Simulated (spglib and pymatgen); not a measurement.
Simulated powder pattern, Cu Kα, λ = 1.54184 Å (kinematic, ideal powder, no thermal factors, no anomalous dispersion; the 14 strongest lines at most, above 1 %, up to 2θ = 90°):

```tsv
2θ (°)	I/Imax (%)
20.93	1.5
34.94	14
37.92	19
39.92	100
52.52	21
62.67	18
69.84	14
73.81	1.4
75.64	13
76.94	12
81.06	2.3
86.12	4.1
```

Task: Which structure gives this pattern?
(A) TiCl4, P2₁/c (No. 14), a = 9.8790 Å, b = 6.6060 Å, c = 9.8682 Å, α = γ = 90.00°, β = 102.07°
(B) Ti5Ga4, P6₃/mcm (No. 193), a = b = 7.8341 Å, c = 5.4199 Å, α = β = 90.00°, γ = 120.00°
(C) TiO2, Pbca (No. 61), a = 5.1491 Å, b = 9.1942 Å, c = 5.4591 Å, α = β = γ = 90.00°
(D) Ti3O, P312 (No. 149), a = b = 5.1353 Å, c = 14.2353 Å, α = β = 90.00°, γ = 120.00°

Result: D, Ti3O, P312 (No. 149), a = b = 5.1353 Å, c = 14.2353 Å, α = β = 90.00°, γ = 120.00°

Other candidates: TiCl4, DFT-relaxed, Materials Project mp-30092; TiO2, DFT-relaxed, Materials Project mp-1840; Ti5Ga4, DFT-relaxed, Materials Project mp-30675.

Structure: Materials Project mp-557812, relaxed with DFT. Worked out with spglib and pymatgen to 0.01 Å.
